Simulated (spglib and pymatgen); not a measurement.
# BPd$_{3}$ structure problem

This cell was written in a non-standard basis with a shifted origin.

```cif
data_B4Pd12
_chemical_formula_sum 'B4 Pd12'
_space_group_name_H-M_alt 'P 1'
_space_group_IT_number 1
_cell_length_a 9.05801
_cell_length_b 4.87056
_cell_length_c 10.58997
_cell_angle_alpha 117.382
_cell_angle_beta 68.855
_cell_angle_gamma 57.472
loop_
_space_group_symop_operation_xyz
  'x, y, z'
loop_
_atom_site_label
_atom_site_type_symbol
_atom_site_fract_x
_atom_site_fract_y
_atom_site_fract_z
_atom_site_occupancy
B1 B 0.25111 0.72033 0.19214 1
B2 B 0.52747 0.53857 0.41578 1
B3 B 0.75111 0.09129 0.69214 1
B4 B 0.02747 0.16761 0.91578 1
Pd1 Pd 0.60033 0.79929 0.84292 1
Pd2 Pd 0.28177 0.74121 0.98327 1
Pd3 Pd 0.49681 0.51769 0.62465 1
Pd4 Pd 0.64039 0.02397 0.12465 1
Pd5 Pd 0.13819 0.23493 0.48327 1
Pd6 Pd 0.67825 0.64345 0.26500 1
Pd7 Pd 0.99681 0.66755 0.12465 1
Pd8 Pd 0.63819 0.38479 0.98327 1
Pd9 Pd 0.10033 0.61545 0.34292 1
Pd10 Pd 0.14039 0.87411 0.62465 1
Pd11 Pd 0.78177 0.59135 0.48327 1
Pd12 Pd 0.17825 0.45961 0.76500 1
```

Determine the space group and list the independent atoms.

Orthorhombic, point group mmm, Pearson symbol oP16; the primitive cell holds 16 atoms. Sites, in one of the equivalent choices of origin:

Space group Pnma (No. 62); a = 5.486 Å, b = 7.637 Å, c = 4.871 Å, α = β = γ = 90.00°

```
atom  site  symmetry       x       y       z
----  ----  --------  ------  ------  ------
B       4c       .m.  0.3882  0.2500  0.0645
Pd      8d         1  0.1793  0.0718  0.3249
Pd      4c       .m.  0.0390  0.2500  0.8419
```

The structure is the DFT-relaxed one (GGA, GGA+U or r2SCAN) of Materials Project entry mp-20517. (spglib and pymatgen; tolerance 0.01 Å.)
